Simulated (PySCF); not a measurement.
Gas-phase reaction: InH3 + 2 Br2 = InBr + 3 HBr

Computed with PySCF (xtb for GFN2) and rigid-rotor harmonic-oscillator thermochemistry at 1 bar. † marks an energy on the PBE0/def2-TZVP geometry and frequencies; other levels use their own. All species are closed-shell singlets. In: scalar-relativistic def2 core potential, no spin-orbit coupling. Br: all electrons, no relativistic terms. InH3: computed as isolated molecules; such fragments, hydroxides, amides, oligomers or adducts are transient or little studied in the gas. The harmonic model lacks anharmonicity and excited electronic states, which grow with temperature; levels with a mode under 35 cm⁻¹ are left out.

```csv
level,"ΔE electronic, kJ","ΔH°(298 K), kJ","ΔS°(298 K), J/K","ΔG°(1400 K), kJ"
BLYP/def2-TZVP†,-418,-410,136,-597
GFN2-xTB,-363,-356,132,-534
PBE/def2-TZVP†,-400,-393,136,-579
PBE0/def2-QZVP†,-406,-399,136,-585
PBE0/def2-SVP†,-430,-423,136,-609
r2SCAN/def2-TZVP†,-412,-405,136,-591
LDA/def2-TZVP†,-379,-372,136,-558
ωB97M-V/def2-TZVP†,-400,-393,136,-579
```
ΔH° is lowest at PBE0/def2-SVP† and highest at GFN2-xTB. No reference value is set beside these.
